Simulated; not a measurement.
silicon, cell Si64, at 100 K and a fixed volume of 20.46 Å³/atom (total pressure 0.9 GPa in the classical run, on this k-sampling). Computed with PBE (plane waves, PAW). k-points: Γ only. The nuclei were sampled twice by Langevin dynamics: as classical particles (2.5 ps), and as quantum particles by path-integral MD with a ring of 9 beads (0.6 ps). The classical run's thermal shifts were scaled from its mean of 99 K to the target. k_BT = 8.6 meV.

Problem. Are classical nuclei good enough here for the energy, the pressure and the atoms' spread?

Solution. The quantum kinetic energy is 2.46 times 3k_BT/2; the total energy differs by +38 ± 1 meV/atom and the pressure by +0.31 ± 0.01 GPa. U_iso of Si goes from 0.0018 Å² to 0.0027 Å². Classical nuclei miss much here.
